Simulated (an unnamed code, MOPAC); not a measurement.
Gas-phase reaction in SMILES: [CH3][Ge]([F])([CH3])[CH3] [fluoro(trimethyl)germane] -> [Ge]([CH3])([CH3])([CH2])[F] + H atom (the C-H bond breaks)

Quantity: bond dissociation energy (enthalpy at 298 K), in kcal/mol. Terms: non-relativistic; spin-orbit terms left out; dispersion terms only where a functional's name holds one; frozen cores in correlated levels (noble-gas shells and the d and f shells of earlier blocks); 6-31G* and kin with 6d, 5d where marked; UHF or UKS for open shells; LANL2DZ with its own core potentials from Na on. First-principles rows: single points at B3LYP-D3(BJ) geometries (unnamed code), with unscaled harmonic terms from B3LYP/6-31G* (LANL2DZ past Ar) (unnamed code) at its own minima. Semi-empirical rows: MOPAC heats of formation at their own minima for 298 K.

```
level                                     program  bond dissociation energy (enthalpy at 298 K) (kcal/mol)
---------------------------------  --------------  -------------------------------------------------------
AM1                                         MOPAC                                                     89.5
PBE/LANL2DZ                               unnamed                                                    101.7
PBE/def2-SVP                              unnamed                                                     99.7
B3LYP/STO-3G                              unnamed                                                    127.1
B3LYP/6-31G*                              unnamed                                                    101.3
B3LYP/6-31G* with LANL2DZ past Ar         unnamed                                                    101.5
PBE0/6-31G*                               unnamed                                                    100.2
MP2/6-31G*                                unnamed                                                     93.8
r2SCAN-D4/def2-TZVPD              unnamed + dftd4                                                     98.0
wB97X-V/def2-TZVPD                        unnamed                                                    102.2
```

No value to compare with is used here. The 8 habitual levels span 89.5 (AM1) to 127.1 kcal/mol (B3LYP/STO-3G); r2SCAN-D4/def2-TZVPD gives 98.0.

The levels are drawn from those run, B3LYP/6-31G* more often than the rest, none by its result; left out are runs that failed, that the program found above a lower state of the same kind, or whose <S^2> lies over 0.5 above the pure value.
